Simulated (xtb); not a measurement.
BHN, SMILES [B]=N (connectivity only; charge and spin as stated), charge +1, multiplicity 1. All values are semi-empirical tight-binding results from xtb (GFN2-xTB unless named), good for trends rather than for accurate numbers. Coordinates come from a GFN2-xTB optimisation. The spin state was assumed, not searched. The isomer is the one that the SMILES or the coordinates give; other isomers of the formula were not compared.

```yaml
point_group_as_xtb_finds_it: C∞v
orbital_gap: 2.20 eV
zero_point_energy: 9.1 kcal/mol
G − E(el) at 298.15 K (modified RRHO): -3.1 kcal/mol
static polarisability (D4 model): 21.7 bohr³
solvation energy, GFN2-xTB/ALPB(water): -74.2 kcal/mol
solvation energy, GFN2-xTB/ALPB(octanol): -65.6 kcal/mol
```

Problem. Give the IR lines (harmonic; lines under 4 % of the strongest left out, lines within 3 cm⁻¹ merged). (The exact figures need the calculation; the answer reports its results.)

Solution. ν (cm⁻¹): 492 (m), 3237 (vs) (against the strongest line: vs over 80 %, s over 45 %, m over 15 %, w over 4 %, vw less)
